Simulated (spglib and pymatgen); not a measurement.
An unreduced description of a crystal follows.

```xyz
8
Lattice="-6.1310 2.5609 4.5426 -2.5411 -7.6083 0.6633 -3.4166 -1.1845 5.4331" Properties=species:S:1:pos:R:3 pbc="T T T"
Hg    -8.8747    -4.0605     7.5954
Hg    -2.6101    -3.8810     1.7126
Hg    -4.3761     1.2456     3.7412
Hg    -4.5097    -1.4947     5.0814
Hg    -2.7477    -0.8839     2.2795
Hg    -4.3721    -4.4919     4.5145
Li    -7.1292    -3.4339     4.9097
Li    -6.1216     0.6191     6.4269
```

Question: Reduce this cell to its standard setting and name the space group.

Answer: Hexagonal, point group 6/mmm, Pearson symbol hP8; the primitive cell holds 8 atoms. Sites, in one of the equivalent choices of origin:

Space group P6₃/mmc (No. 194); a = b = 6.5264 Å, c = 4.7105 Å, α = β = 90.00°, γ = 120.00°

```
atom  site  symmetry       x       y       z
----  ----  --------  ------  ------  ------
Li      2c      -6m2  0.3333  0.6667  0.2500
Hg      6h       mm2  0.3438  0.1719  0.2500
```

Structure: Materials Project mp-1079267, relaxed with DFT. Worked out with spglib and pymatgen to 0.01 Å.
